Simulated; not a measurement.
# What ZrSnO3 in Imma, a phase reached by a soft mode distorts into, part 2 of 3

Which phase does ZrSnO3 in Imma, a phase reached by a soft mode fall into along its unstable mode, and how much energy does it gain?

DFT PBEsol, scalar-relativistic, plane waves, PAW; PAW set soft_1.

So far. Step 2 (Zone-centre response): Before it was imposed, the acoustic sum rule was missed by 7.5e-5 eV/Å² and the charge sum rule by 0.013 e. Small misses are needed for a sound result but don't prove that mesh and cutoff are converged. The lowest optical mode is imaginary, 121.2i cm⁻¹, so the energy falls along it. Step 3 (The mode frozen in, largest atomic shift 0 Å): At this level the gap is 1.30 eV on the k-mesh of the self-consistent run, which can miss the band edges.

The structure was built from a prototype and need not be the compound's stable phase.

## Step 4: The mode frozen in, largest atomic shift 0.32 Å

The atoms are moved along the unstable eigenvector, the largest shift by 0.32 Å, with the cell fixed.

The input, input.yaml:

```yaml
crystal:
  lattice:
    - [-2.8743511613, 4.019275235, 2.9850300002]
    - [2.8743511613, -4.019275235, 2.9850300002]
    - [2.8743511613, 4.019275235, -2.9850300002]
  atoms:
    - { symbol: Sn, position: [0.702480107, 0.9726420883, 0.7701619813] }
    - { symbol: Sn, position: [0.297519893, 0.0676818743, 0.2701619813] }
    - { symbol: Zr, position: [0.0, 0.4961138837, 0.4961138837] }
    - { symbol: Zr, position: [0.5, 0.4961138837, -0.0038861163] }
    - { symbol: O, position: [0.8248841839, 0.5192194474, 0.1943352635] }
    - { symbol: O, position: [0.1751158161, 0.3694510796, 0.6943352635] }
    - { symbol: O, position: [0.2959186502, 0.4508911563, 0.2732511715] }
    - { symbol: O, position: [0.6776399848, 0.4508911563, 0.6549725061] }
    - { symbol: O, position: [0.7040813498, -0.0226674786, 0.1549725061] }
    - { symbol: O, position: [0.3223600152, 0.9773325214, 0.7732511715] }
kpoints:
  mp_grid: { grid: [8, 8, 8] }
hamiltonian:
  xc: pbesol
  pseudopotentials: { kind: paw, paw: { folder: soft_1 }, xc_functional: pbe }
scf:
  occupations: { method: gaussian, width: 0.02 }
output:
  forces: true
  stress: true
  eigenvalues: true
```

On the command line:

```
dft run input.yaml --threads 8 --pin off --max-ram 16384MiB --backend cpu --events-out ev --progress --plain --runs-dir out
```

Numbers of over 12 decimals in the logs are rounded to 6 here.

Output:

```text
[...]
Crystal: 10 atoms, lattice volume = 137.942 Å³
Basis set: ecut = 420 eV, 2717 PW (Γ), exchange–correlation on 80×80×80 points (8 copies of the dense FFT grid, shifted against one another)
Bands: 54, of which v1, the nominal top of the filled ones, is band 44 counted from 1 (43 counted from 0)
Symmetry: 4 space group operations
[...]
k-points: 95 of 512 (time reversal used)
[...]
k-point 0: bands = [... 40 lower, 8.5240, 8.6165, 9.1477, 9.5953, 13.0337, 13.0676, 13.5813, 15.0773, ... 5 higher]
  k-point 1: bands = [... 40 lower, 8.5787, 8.5967, 9.2297, 9.6228, 13.1270, 13.1939, 13.5822, 14.8315, ... 5 higher]
  k-point 2: bands = [... 40 lower, 8.5382, 8.5621, 9.4512, 9.7546, 13.3357, 13.4384, 13.6332, 14.2042, ... 5 higher]
  k-point 94: bands = [... 40 lower, 8.4389, 8.5872, 10.0758, 10.2556, 12.0854, 13.3745, 14.2397, 14.2515, ... 5 higher]
[key lines of the parts left out:]
SCF converged after 8 iterations
Free energy (F): -23531.463208 eV
Fermi energy:    11.271023 eV
P = ⅓ Tr σ = 0.4636 GPa (4.636 kbar)
```

Wall time 4.2 s (8 threads of Intel Xeon 6975P-C (Granite Rapids), shared host); peak memory 0.96 GiB; 30 s of CPU time.

Numbers from this step:

- pressure: 0.4636 GPa
- gap on the k-mesh: 1.629 eV
- energy from the undistorted cell: -16.04 meV/atom

The energy, extrapolated to zero smearing, is -16.04 meV/atom against the undistorted cell.

The run ends at a pressure of 0.46 GPa, with forces up to 0.66 eV/Å.

## Step 5: Energy along the mode, all amplitudes (two of the runs are shown above)

An imaginary frequency means negative curvature, so the energy should fall and then rise again as anharmonic terms take over.

This step gave:

* depth at the lowest point sampled: 16.04 meV/atom
* largest atomic shift at that point: 0.32 Å

Energy from the parent against largest atomic shift:

```
largest atomic shift (Å)  energy from the parent (meV/atom)
                   0.000                                  0
                   0.040                             -0.406
                   0.080                              -1.59
                   0.140                              -4.62
                   0.220                              -10.0
                   0.320                              -16.0
                   0.450                              -13.3
                   0.600                               27.8
```

Displacement at unit largest shift by atom:

```csv
atom,x (Å),y (Å),z (Å),size
Sn1,0.36,0.00,0.00,0.36
Sn2,0.36,0.00,0.00,0.36
Zr3,-0.07,0.00,0.00,0.07
Zr4,-0.07,0.00,0.00,0.07
O5,-1.00,0.00,0.00,1.00
O6,-1.00,0.00,0.00,1.00
O7,-0.65,0.00,-0.25,0.69
O8,-0.65,0.00,-0.25,0.69
O9,-0.65,0.00,0.25,0.69
O10,-0.65,0.00,0.25,0.69
```

The lowest of the steps tried is at 0.32 Å, 16.0 meV/atom below the parent; the bottom of the well need not coincide with a step.

## Step 6: Relaxing from the distorted cell

Starting from the lowest point found, all atoms and the cell are let go, so that strain and other modes of the same symmetry can join in.

input.yaml, as its differences from that of step 4:

```diff
@@ -22,3 +22,3 @@
 scf:
-  occupations: { method: gaussian, width: 0.02 }
+  occupations: { method: fixed }
 output:
@@ -27 +27,6 @@
   eigenvalues: true
+relax:
+  adjacent_minimum: "off"
+  f_tol: 0.002
+  max_steps: 120
+  cell: { stress_tol: 0.03 }
```

Output:

```text
[...]
Crystal: 10 atoms, lattice volume = 137.942 Å³
Basis set: ecut = 420 eV, 2717 PW (Γ), exchange–correlation on 80×80×80 points (8 copies of the dense FFT grid, shifted against one another)
Bands: 54, of which v1, the nominal top of the filled ones, is band 44 counted from 1 (43 counted from 0)
Symmetry: 4 space group operations
[...]
k-points: 95 of 512 (time reversal used)
[...]
SCF iter   1: F=—  HF=-23532.063252 eV  |F-HF|=—  |Δ(HF+E_count)|=         —  Δρ=4.87e-2  dr2=2.99e0  ethr=3.10e-3  ⟨swp⟩=4.9  Hψ=17143  notcnv=0  defer=711
[...]
SCF iter   9: F=-23531.463208 eV  HF=-23531.463208 eV  |F-HF|=7.02e-10  |Δ(HF+E_count)|=   9.08e-7  Δρ=7.43e-6  dr2=8.41e-8  ethr=1.14e-10  ⟨swp⟩=11.4  Hψ=30127  notcnv=0
SCF 1 converged in 9 iterations: F = -23531.463208 eV  dr2 = 8.41e-8
[...]
relax step   1: F+E_penalty+E_count = -23531.46320756 eV  Δ(F+E_penalty+E_count) = +0.000e0 eV  max|allowed force component| = 5.508e-1 eV/Å  Δτ_max = 0.0000 Å  P = +0.464 GPa  Ω = 137.942 Å³  (9 SCF iters, dr2 threshold 1.00e-7 eV, accepted)
Crystal: 10 atoms, lattice volume = 139.680 Å³
Basis set: ecut = 420 eV, 2727 PW (Γ), exchange–correlation on 80×80×80 points (8 copies of the dense FFT grid, shifted against one another)
[...]
iter 1 solved again at ethr=8.43e-5 eV; its pass at ethr=3.10e-3 eV (dr2=7.42e-2 eV) is discarded
[...]
SCF iter   7: F=-23531.629781 eV  HF=-23531.629781 eV  |F-HF|=9.81e-8  |Δ(HF+E_count)|=   1.00e-6  Δρ=2.12e-5  dr2=6.47e-7  ethr=1.14e-9  ⟨swp⟩=12.1  Hψ=32134  notcnv=0
SCF 2 converged in 7 iterations: F = -23531.629781 eV  dr2 = 6.47e-7
relax step   2: F+E_penalty+E_count = -23531.62978073 eV  Δ(F+E_penalty+E_count) = -1.666e-1 eV  max|allowed force component| = 3.748e-1 eV/Å  Δτ_max = 0.1197 Å  P = -0.408 GPa  Ω = 139.680 Å³  energy of the carried Pulay correction = -3.493e-3 eV  (7 SCF iters, dr2 threshold 1.00e-6 eV, accepted)
Crystal: 10 atoms, lattice volume = 140.375 Å³
Basis set: ecut = 420 eV, 2729 PW (Γ), exchange–correlation on 80×80×80 points (8 copies of the dense FFT grid, shifted against one another)
[...]
SCF iter   7: F=-23531.734028 eV  HF=-23531.734028 eV  |F-HF|=4.93e-8  |Δ(HF+E_count)|=   1.54e-6  Δρ=1.98e-5  dr2=5.61e-7  ethr=1.14e-9  ⟨swp⟩=11.9  Hψ=32200  notcnv=0
SCF 3 converged in 7 iterations: F = -23531.734028 eV  dr2 = 5.61e-7
relax step   3: F+E_penalty+E_count = -23531.73402818 eV  Δ(F+E_penalty+E_count) = -1.042e-1 eV  max|allowed force component| = 6.456e-1 eV/Å  Δτ_max = 0.1084 Å  P = +0.177 GPa  Ω = 140.375 Å³  energy of the carried Pulay correction = -4.878e-3 eV  (7 SCF iters, dr2 threshold 1.00e-6 eV, accepted)
[... from here on, the SCF cycles and remarks between the steps are left out ...]
relax step   4: F+E_penalty+E_count = -23531.77287542 eV  Δ(F+E_penalty+E_count) = -3.885e-2 eV  max|allowed force component| = 4.311e-1 eV/Å  Δτ_max = 0.0892 Å  P = -1.126 GPa  Ω = 141.765 Å³  energy of the carried Pulay correction = -7.628e-3 eV  (7 SCF iters, dr2 threshold 1.00e-6 eV, accepted)
relax step   5: F+E_penalty+E_count = -23531.80393444 eV  Δ(F+E_penalty+E_count) = -3.106e-2 eV  max|allowed force component| = 1.537e-1 eV/Å  Δτ_max = 0.0348 Å  P = +1.784 GPa  Ω = 140.015 Å³  energy of the carried Pulay correction = -4.162e-3 eV  (7 SCF iters, dr2 threshold 1.00e-6 eV, accepted)
relax step   6: F+E_penalty+E_count = -23531.81329449 eV  Δ(F+E_penalty+E_count) = -9.360e-3 eV  max|allowed force component| = 3.687e-2 eV/Å  Δτ_max = 0.0200 Å  P = -0.260 GPa  Ω = 141.725 Å³  energy of the carried Pulay correction = -7.549e-3 eV  (6 SCF iters, dr2 threshold 1.00e-6 eV, accepted)
relax step   7: F+E_penalty+E_count = -23531.81473965 eV  Δ(F+E_penalty+E_count) = -1.445e-3 eV  max|allowed force component| = 3.313e-2 eV/Å  Δτ_max = 0.0061 Å  P = -0.025 GPa  Ω = 141.381 Å³  energy of the carried Pulay correction = -6.871e-3 eV  (5 SCF iters, dr2 threshold 4.36e-7 eV, accepted)
relax step   8: F+E_penalty+E_count = -23531.81485335 eV  Δ(F+E_penalty+E_count) = -1.137e-4 eV  max|allowed force component| = 3.835e-3 eV/Å  Δτ_max = 0.0038 Å  P = -0.017 GPa  Ω = 141.480 Å³  energy of the carried Pulay correction = -7.066e-3 eV  (5 SCF iters, dr2 threshold 6.86e-8 eV, accepted)
relax step   9: F+E_penalty+E_count = -23531.81485605 eV  Δ(F+E_penalty+E_count) = -2.702e-6 eV  max|allowed force component| = 9.621e-4 eV/Å  Δτ_max = 0.0008 Å  P = -0.000 GPa  Ω = 141.486 Å³  energy of the carried Pulay correction = -7.078e-3 eV  (5 SCF iters, dr2 threshold 5.54e-9 eV, accepted)
relax step  10: F+E_penalty+E_count = -23531.82421283 eV  Δ(F+E_penalty+E_count) = -9.357e-3 eV  max|allowed force component| = 7.418e-4 eV/Å  Δτ_max = 0.0000 Å  P = +0.117 GPa  Ω = 141.486 Å³  stress off target by 2.24e-1 GPa  SCF on the basis re-selected at this cell (its energy is not comparable with the rows above)  (7 SCF iters)
relax step  11: F+E_penalty+E_count = -23531.82401097 eV  Δ(F+E_penalty+E_count) = +2.019e-4 eV  max|allowed force component| = 2.906e-3 eV/Å  Δτ_max = 0.0034 Å  P = +0.033 GPa  Ω = 141.677 Å³  energy of the carried Pulay correction = -3.745e-4 eV  (5 SCF iters, dr2 threshold 1.25e-7 eV, accepted)
relax step  12: F+E_penalty+E_count = -23531.82395589 eV  Δ(F+E_penalty+E_count) = +5.508e-5 eV  max|allowed force component| = 4.063e-3 eV/Å  Δτ_max = 0.0018 Å  P = -0.000 GPa  Ω = 141.713 Å³  energy of the carried Pulay correction = -4.435e-4 eV  (5 SCF iters, dr2 threshold 1.04e-8 eV, accepted)
relax step  13: F+E_penalty+E_count = -23531.82393604 eV  Δ(F+E_penalty+E_count) = +1.985e-5 eV  max|allowed force component| = 7.257e-4 eV/Å  Δτ_max = 0.0007 Å  P = -0.003 GPa  Ω = 141.725 Å³  energy of the carried Pulay correction = -4.684e-4 eV  (6 SCF iters, dr2 threshold 1.03e-9 eV, accepted)
[...]
SCF iter   5: F=-23531.824419 eV  HF=-23531.824419 eV  |F-HF|=1.09e-11  |Δ(HF+E_count)|=  7.28e-11  Δρ=1.08e-7  dr2=9.80e-12  ethr=1.00e-12  ⟨swp⟩=12.5  Hψ=24716  notcnv=0
SCF 14 converged in 5 iterations: F = -23531.824419 eV  dr2 = 9.80e-12
relax step  14: F+E_penalty+E_count = -23531.82441856 eV  Δ(F+E_penalty+E_count) = -4.825e-4 eV  max|allowed force component| = 7.051e-4 eV/Å  Δτ_max = 0.0000 Å  P = -0.000 GPa  Ω = 141.725 Å³  stress off target by 6.67e-3 GPa  SCF on the basis re-selected at this cell (its energy is not comparable with the rows above)  (5 SCF iters)
[...]
SCF converged after 5 iterations
Free energy (F): -23531.824419 eV
[...]
Internal energy: -23531.824419 eV  (E = F + TS)
E sigma→0 (E₀):  -23531.824419 eV
Fermi energy:    9.931355 eV
[...]
--- Forces (eV/Å), atoms counted from 1 ---
  atom   1  Sn    -0.00009201    -0.00000000     0.00053403
  atom   2  Sn    -0.00009201    -0.00000000    -0.00053403
  atom   3  Zr     0.00070512    -0.00000000     0.00000000
  atom   4  Zr     0.00070512    -0.00000000     0.00000000
  atom   5  O     -0.00053516    -0.00000000    -0.00009449
  atom   6  O     -0.00053516     0.00000000     0.00009449
  atom   7  O     -0.00003904    -0.00005659     0.00032741
  atom   8  O     -0.00003904     0.00005659     0.00032741
  atom   9  O     -0.00003904     0.00005659    -0.00032741
  atom  10  O     -0.00003904    -0.00005659    -0.00032741
  max |Σ_I F_I| component: 2.37e-7 eV/Å
--- Stress (GPa, compression-positive) ---
        0.004672      -0.000000      -0.000000
       -0.000000       0.000959      -0.000000
       -0.000000      -0.000000      -0.006667
  P = ⅓ Tr σ = -0.0003 GPa (-0.003 kbar)
--- Band table (eV; the first three rows and the last of 95) ---
  k-point 0: bands = [... 40 lower, 8.1695, 8.4891, 8.5429, 8.6063, 12.5828, 13.2498, 13.5618, 14.4206, ... 6 higher]
  k-point 1: bands = [... 40 lower, 8.0830, 8.4235, 8.5949, 8.6447, 12.7064, 13.2630, 13.5132, 14.2475, ... 6 higher]
  k-point 2: bands = [... 40 lower, 7.9474, 8.2436, 8.8052, 8.8296, 12.9783, 13.2439, 13.5037, 13.7060, ... 6 higher]
  k-point 94: bands = [... 40 lower, 8.0454, 8.3775, 9.5478, 9.9314, 12.3029, 13.4893, 13.6098, 13.7148, ... 6 higher]
--- Relaxed structure (12 steps of the walk, 12 accepted, 2 SCFs on fresh bases) ---
  F+E_penalty+E_count = -23531.82441856 eV   max|allowed force component| = 7.051e-4 eV/Å   (the final SCF, on the basis selected at the relaxed cell)
  cell:  # Å, volume = 141.7255 Å³
    - [-2.956552, 4.028627, 2.974714]
    - [2.956552, -4.028627, 2.974714]
    - [2.956552, 4.028627, -2.974714]
  atoms:
    - { symbol: Sn, position: [0.723587, 1.033285, 0.809698] }
    - { symbol: Sn, position: [0.276413, 0.086111, 0.309698] }
    - { symbol: Zr, position: [2.7474408329877584e-17, 0.498430, 0.498430] }
    - { symbol: Zr, position: [0.5, 0.498430, -0.00156974] }
    - { symbol: O, position: [0.797500, 0.474379, 0.176879] }
    - { symbol: O, position: [0.202500, 0.379379, 0.676879] }
    - { symbol: O, position: [0.270417, 0.433983, 0.240262] }
    - { symbol: O, position: [0.693721, 0.433983, 0.663566] }
    - { symbol: O, position: [0.729583, -0.030155, 0.163566] }
    - { symbol: O, position: [0.306279, 0.969845, 0.740262] }
```

The job ended after 59 s (8 threads; peak memory 1.1 GiB; 7.5 min of CPU time).

The steps of the relaxation:

```
step  energy less that of the first step (eV)  largest force component (eV/Å)  pressure (GPa)  volume (Å³)
   1                                   0.0000                          0.5508            0.46       137.94
   2                                  -0.1666                          0.3748           -0.41       139.68
   3                                  -0.2708                          0.6456            0.18       140.37
   4                                  -0.3097                          0.4311           -1.13       141.76
   5                                  -0.3407                          0.1537            1.78       140.01
   6                                  -0.3501                          0.0369           -0.26       141.72
   7                                  -0.3515                          0.0331           -0.03       141.38
   8                                  -0.3516                          0.0038           -0.02       141.48
   9                                  -0.3516                          0.0010            0.00       141.49
 10*                                  -0.3610                          0.0007            0.12       141.49
  11                                  -0.3608                          0.0029            0.03       141.68
  12                                  -0.3607                          0.0041            0.00       141.71
  13                                  -0.3607                          0.0007            0.00       141.73
 14*                                  -0.3612                          0.0007            0.00       141.73
```

Relaxation steps marked * repeat the geometry before them on a plane-wave basis chosen anew for their cell, so energy and pressure can jump there.

Forces are held to the 4 operations that the run works with; a distortion that breaks them can't arise in this run.

```
conventional cell, symmetrised  before  after  change
                         a (Å)   8.039  8.057  +0.2 %
                         b (Å)   5.970  5.949  -0.3 %
                         c (Å)   5.749  5.913  +2.9 %
              volume (Å³/atom)   13.79  14.17  +2.7 %
```

The atoms that moved most (Å, as changes of fractional coordinates times the final cell):

| atom | dx | dy | dz | length |
| --- | --- | --- | --- | --- |
| Sn2 | 0.234 | 0.000 | -0.126 | 0.265 |
| Sn1 | 0.234 | 0.000 | 0.126 | 0.265 |
| O5 | -0.103 | 0.000 | -0.163 | 0.193 |
| O6 | -0.103 | 0.000 | 0.163 | 0.193 |
| O9 | -0.072 | 0.168 | 0.028 | 0.185 |
| O8 | -0.072 | 0.168 | -0.028 | 0.185 |
| O10 | -0.072 | -0.168 | 0.028 | 0.185 |
| O7 | -0.072 | -0.168 | -0.028 | 0.185 |

This step gave:

- pressure: -3.45e-4 GPa
- gap on the k-mesh: 2.372 eV
- volume per atom: 14.17 Å³

The distorted start has space group Ima2; the relaxation ends in Ima2.

## Step 7: The new phase in its own primitive cell

The relaxed structure is symmetrised, reduced to its primitive cell and relaxed tightly, as its phonons need.

The input, input.yaml:

```yaml
crystal:
  lattice:
    - [-4.0286273752, 2.9747140484, 2.9565524677]
    - [4.0286273752, -2.9747140484, 2.9565524677]
    - [4.0286273752, 2.9747140484, -2.9565524677]
  atoms:
    - { symbol: Sn, position: [0.0332845768, 0.809697997, 0.7235865798] }
    - { symbol: Sn, position: [0.0861114171, 0.309697997, 0.2764134202] }
    - { symbol: Zr, position: [0.4984302633, 0.4984302633, 0.0] }
    - { symbol: Zr, position: [0.4984302633, 0.9984302633, 0.5] }
    - { symbol: O, position: [0.4743786109, 0.1768789993, 0.7974996116] }
    - { symbol: O, position: [0.3793793876, 0.6768789993, 0.2025003884] }
    - { symbol: O, position: [0.4339826667, 0.2402618966, 0.2704170166] }
    - { symbol: O, position: [0.4339826667, 0.6635656501, 0.6937207701] }
    - { symbol: O, position: [0.96984488, 0.1635656501, 0.7295829834] }
    - { symbol: O, position: [0.96984488, 0.7402618966, 0.3062792299] }
kpoints:
  mp_grid: { grid: [8, 8, 8] }
hamiltonian:
  xc: pbesol
  pseudopotentials: { kind: paw, paw: { folder: soft_1 }, xc_functional: pbe }
scf:
  occupations: { method: fixed }
output:
  forces: true
  stress: true
  eigenvalues: true
relax:
  adjacent_minimum: "off"
  f_tol: 0.001
  max_steps: 60
  cell: { stress_tol: 0.01 }
```

Output:

```text
[...]
Crystal: 10 atoms, lattice volume = 141.725 Å³
Basis set: ecut = 420 eV, 2761 PW (Γ), exchange–correlation on 80×80×80 points (8 copies of the dense FFT grid, shifted against one another)
Bands: 54, of which v1, the nominal top of the filled ones, is band 44 counted from 1 (43 counted from 0)
Symmetry: 4 space group operations
[...]
k-points: 95 of 512 (time reversal used)
[...]
- { symbol: Zr, position: [0.498430, 0.998430, 0.500000] }
    - { symbol: O, position: [0.4743786109, 0.176879, 0.797500] }
    - { symbol: O, position: [0.379379, 0.676878999275, 0.202500388375] }
    - { symbol: O, position: [0.4339826667, 0.240262, 0.2704170166] }
    - { symbol: O, position: [0.433983, 0.6635656501, 0.693721] }
    - { symbol: O, position: [0.969845, 0.163566, 0.7295829834] }
    - { symbol: O, position: [0.969845, 0.740262, 0.3062792299] }
[key lines of the parts left out:]
SCF converged after 6 iterations
Free energy (F): -23531.824419 eV
Fermi energy:    9.931355 eV
P = ⅓ Tr σ = -0.0003 GPa (-0.003 kbar)
```

Wall time 10 s (8 threads); peak memory 1 GiB; 74 s of CPU time.

Little changed from the start: no atom moved by 0.005 Å and no cell edge by 0.1 %.

Numbers from this step:

```
pressure           : -3.47e-4 GPa
direct gap on mesh : 2.372 eV
```

The largest force component left is 0.70 meV/Å and the pressure is 0.000 GPa, within the tolerances set. The cell now holds 14.17 Å³/atom.

[end of part 2 of 3]

[Logs are printed without paths, hosts, clocks, repeated set-up lines and the standing remarks that a program may print on its own settings, such as how far it seeks lower states.]

[Hosts, paths, dates, database ids (printed as entryN), source tags and the programs' standing remarks are cut or masked in the printed files.]
